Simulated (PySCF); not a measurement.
Gas-phase reaction: Si(CH3)4 + 2 OH ⇌ CH3SiH3 + 2 O + C3H8

Method: PySCF energies plus ideal-gas RRHO corrections (1 bar). † marks an energy on the PBE0/def2-TZVP geometry and frequencies; other levels use their own. Open shells (unrestricted): OH (multiplicity 2), O (multiplicity 3); the rest are closed-shell singlets. Spin-orbit splitting is ignored; it lowers the true energy and changes the entropy of OH, O.

LDA/def2-TZVP† gives ΔH°(298 K) = 614 kJ.

Question: What do PBE/def2-SVP, HF/def2-TZVP†, ωB97X-V/def2-TZVP† give?

Answer: PBE/def2-SVP: 492 kJ; HF/def2-TZVP†: 233 kJ; ωB97X-V/def2-TZVP†: 492 kJ. For scale, ΔH°(298 K) is 614 kJ at this level, 501 kJ at ωB97M-V/def2-TZVP†, and runs from 190 to 748 kJ over the 18 levels computed.
